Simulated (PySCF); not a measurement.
Gas-phase reaction: CH2FCF3 → 2 CHF2

Energies from PySCF, thermal terms from the rigid-rotor harmonic-oscillator model, ideal gas at 1 bar. † marks an energy on the PBE0/def2-TZVP geometry and frequencies; other levels use their own. MP2 freezes the core. Open shells (unrestricted): CHF2 (multiplicity 2); the rest are closed-shell singlets. CHF2: computed as isolated molecules; such fragments, hydroxides, amides, oligomers or adducts are transient or little studied in the gas. MP2 isn't extrapolated to the basis-set limit; its ΔH°(298 K) is 430.6 kJ in def2-SVP and 428.8 kJ in def2-TZVPP. The harmonic model lacks anharmonicity and excited electronic states, which grow with temperature; levels with a mode under 35 cm⁻¹ are left out. Internal rotation in CH2FCF3 is treated as a harmonic vibration of one conformer, which makes the entropy rough.

```
level              ΔE electronic, kJ  ΔH°(298 K), kJ  ΔS°(298 K), J/K  ΔG°(800 K), kJ
-----------------  -----------------  --------------  ---------------  --------------
HF/def2-TZVP†                    321             307              196             151
M06-2X/def2-TZVP†                431             417              196             262
MP2/def2-SVP†                    445             431              196             275
MP2/def2-TZVPP†                  443             429              196             274
PBE0/def2-QZVP†                  407             393              196             238
PBE0/def2-TZVP                   410             396              196             240
r2SCAN/def2-TZVP†                400             385              196             230
```
ΔH° is lowest at HF/def2-TZVP† and highest at MP2/def2-SVP†. No reference value is set beside these.
